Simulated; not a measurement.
Unnamed-code run on Mo3Si (Pmm2, 8 atoms in the cell): self-consistent single point.

Method: PBE (plane waves, PAW; the unnamed code).

The change in words: lattice scaled by 0.98; kpoints.mp_grid.grid: 5 5 5 → 6 6 6. Reference geometry:
```
CELL_PARAMETERS angstrom
      4.86555     0.00000     0.00000
      0.00000     4.86555     0.00000
      0.00000     0.00000     4.86555
ATOMIC_POSITIONS crystal
  Si 0.50000 0.50000 0.51028
  Si 0.00000 0.00000 0.00000
  Mo 0.25000 0.00000 0.50000
  Mo 0.50000 0.25000 0.00000
  Mo 0.50000 0.75000 0.00000
  Mo 0.75000 0.00000 0.50000
  Mo 0.00000 0.50000 0.75000
  Mo 0.00000 0.50000 0.25000
```

Reference input (self-consistent single point, DFT, PBE, plane waves, default PAW files): basis.ecutwfc = 420 eV; kpoints.mp_grid.grid = 5 5 5; hamiltonian.xc = pbe; hamiltonian.pseudopotentials = {kind: paw} (the program's default PAW files); scf.occupations.method = fermi_dirac; scf.occupations.width = 0.1 eV. This run's input differs from it in these lines:

Input for the unnamed code:
```diff
@@ -3,14 +3,14 @@
   lattice:
-    - [4.865550, 0.000000, 0.000000]
-    - [0.000000, 4.865550, 0.000000]
-    - [0.000000, 0.000000, 4.865550]
+    - [4.768239, 0.000000, 0.000000]
+    - [0.000000, 4.768239, 0.000000]
+    - [0.000000, 0.000000, 4.768239]
   atoms:
-    - { symbol: Si, position_ang: [2.432775, 2.432775, 2.482773] }
+    - { symbol: Si, position_ang: [2.384120, 2.384120, 2.433118] }
     - { symbol: Si, position_ang: [0.000000, 0.000000, 0.000000] }
-    - { symbol: Mo, position_ang: [1.216387, 0.000000, 2.432775] }
-    - { symbol: Mo, position_ang: [2.432775, 1.216387, 0.000000] }
-    - { symbol: Mo, position_ang: [2.432775, 3.649163, 0.000000] }
-    - { symbol: Mo, position_ang: [3.649163, 0.000000, 2.432775] }
-    - { symbol: Mo, position_ang: [0.000000, 2.432775, 3.649163] }
-    - { symbol: Mo, position_ang: [0.000000, 2.432775, 1.216387] }
+    - { symbol: Mo, position_ang: [1.192060, 0.000000, 2.384120] }
+    - { symbol: Mo, position_ang: [2.384120, 1.192060, 0.000000] }
+    - { symbol: Mo, position_ang: [2.384120, 3.576179, 0.000000] }
+    - { symbol: Mo, position_ang: [3.576179, 0.000000, 2.384120] }
+    - { symbol: Mo, position_ang: [0.000000, 2.384120, 3.576179] }
+    - { symbol: Mo, position_ang: [0.000000, 2.384120, 1.192060] }
 basis:
@@ -19,3 +19,3 @@
   mp_grid:
-    grid: [5, 5, 5]
+    grid: [6, 6, 6]
 hamiltonian:
```

The program printed (abridged):

```
SCF iter   1: F=—  HF=-31009.602142 eV  |F-HF|=—  |Δ(HF+E_count)|=         —  Δρ=4.01e-3  dr2=7.88e-3  ethr=1.77e-3  ⟨swp⟩=5.6  Hψ=12630  notcnv=0
all-band conjugate gradients solve this SCF's bands
preconditioner: auto → Kerker (q_TF=auto, 2.655 Å⁻¹)
SCF iter   2: F=—  HF=-31009.603479 eV  |F-HF|=—  |Δ(HF+E_count)|=   1.34e-3  Δρ=2.32e-3  dr2=2.67e-3  ethr=8.57e-6  ⟨swp⟩=2.4  Hψ=6200  notcnv=0
SCF iter   3: F=—  HF=-31009.603871 eV  |F-HF|=—  |Δ(HF+E_count)|=   3.92e-4  Δρ=2.55e-4  dr2=3.29e-5  ethr=2.90e-6  ⟨swp⟩=2.9  Hψ=6546  notcnv=0
SCF iter   4: F=—  HF=-31009.604197 eV  |F-HF|=—  |Δ(HF+E_count)|=   3.26e-4  Δρ=4.31e-5  dr2=1.31e-6  ethr=3.58e-8  ⟨swp⟩=2.1  Hψ=5660  notcnv=0
iter 5 did not close the SCF: its close was put off for the readings that it lacked (scf_convergence_deferred on its scf_iter line)
SCF iter   5: F=-31009.604197 eV  HF=-31009.604197 eV  |F-HF|=2.64e-9  |Δ(HF+E_count)|=   5.34e-8  Δρ=9.32e-6  dr2=4.87e-8  ethr=1.42e-9  ⟨swp⟩=2.7  Hψ=6807  notcnv=0
SCF iter   6: F=-31009.604197 eV  HF=-31009.604197 eV  |F-HF|=9.46e-11  |Δ(HF+E_count)|=   6.24e-9  Δρ=1.29e-6  dr2=1.10e-9  ethr=5.29e-11  ⟨swp⟩=2.0  Hψ=10709  notcnv=0
SCF 1 converged in 6 iterations: F = -31009.604197 eV  dr2 = 1.10e-9
Free energy (F): -31009.604197 eV
Internal energy: -31009.489642 eV  (E = F + TS)
E sigma→0 (E₀):  -31009.546919 eV
Entropy (-TS):   -0.114554 eV (-14.319 meV/atom)
Fermi energy:    21.510827 eV
--- Forces (eV/Å), atoms counted from 1 ---
  atom   1  Si     0.00000000     0.00000000    -0.62455033
  atom   2  Si     0.00000000     0.00000000     0.03670984
  atom   3  Mo     0.00003246     0.00000000    -0.00196037
  atom   4  Mo     0.00000000    -0.01290774     0.25343132
  atom   5  Mo     0.00000000     0.01290774     0.25343132
  atom   6  Mo    -0.00003246     0.00000000    -0.00196037
  atom   7  Mo     0.00000000     0.00000000     0.04217541
  atom   8  Mo     0.00000000     0.00000000     0.04272415
--- Stress (GPa, compression-positive) ---
       25.811932       0.000000       0.000000
        0.000000      25.814045       0.000000
        0.000000       0.000000      25.913272
  P = ⅓ Tr σ = 25.8464 GPa (258.464 kbar)
  The stress holds the Pulay correction. Without it, at fixed plane waves, as pw.x and ABINIT print it: P = 25.7936 GPa
```

The run converged in 6 iterations. Against the reference run the free energy goes up by 95.1 meV/atom, the pressure goes from 6.12 to 25.85 GPa and the largest force goes from 0.509 to 0.625 eV/Å.

The starting cell has typed, rounded lattice constants, without a prior relaxation at this level. Its lattice was rescaled by up to half a per cent. One atom was moved a little off its site on purpose. For this run, on top of that: lattice scaled by 0.98. Spin polarisation is off. With a pressure of about 26 GPa the cell is away from its equilibrium volume at this level. The unnamed code's pressure includes its estimate of the finite-basis (Pulay) stress.
